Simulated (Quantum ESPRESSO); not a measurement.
# SiO₂: field gradients at the nuclei

```
O2Si
1.0
   -2.62333     4.77675     4.44168
    2.62333    -4.77675     4.44168
    2.62333     4.77675    -4.44168
Si O
4 8
Direct
  0.92954   0.84494   0.08460
  0.07046   0.15506   0.91540
  0.26034   0.84494   0.41540
  0.73966   0.15506   0.58460
  0.13069   0.88069   0.25000
  0.86931   0.11931   0.75000
  0.79318   0.50000   0.79318
  0.20682   0.50000   0.20682
  0.20682   0.00000   0.70682
  0.79318   0.00000   0.29318
  0.00000   0.00000   0.00000
  0.50000   0.00000   0.50000
```
Geometry: a computed entry of the Materials Project; it was not checked against measured cells. It is SiO2 in Imma; whether this form has been observed was not checked. Stability against distortions was not tested. Forces on the atoms reach 0.19 eV/Å at this level.

Computed: field gradients by the PAW reconstruction of the field gradient on a scalar-relativistic PBE ground state (a modified build of Quantum ESPRESSO, JTH datasets), 22.5 Ha, k-mesh 5×5×5 through Γ.

```csv
site,site symmetry,Vzz (a.u.),η_Q,∣C_Q∣ (MHz)
"Si (atoms 1, 2, 3, 4)",m,0.082,0.08,–
"O1 (atoms 5, 6)",mm2,0.968,0.08,5.82 (¹⁷O)
"O2 (atoms 7, 8, 9, 10)",2,0.961,0.11,5.78 (¹⁷O)
"O3 (atoms 11, 12)",2/m,1.031,0.01,6.20 (¹⁷O)
```

Quadrupole moments taken as inputs (sizes, barn, from the tables of PySCF and pymatgen): ¹⁷O 0.0256.

Convention: |Vzz| is the largest principal value, η_Q = (Vxx − Vyy)/Vzz, |C_Q| = |eQVzz/h|. Cores are frozen. Against all-electron runs on small test molecules, this scheme's |Vzz| missed by −6 % on Si, −2 to +6 % on O.
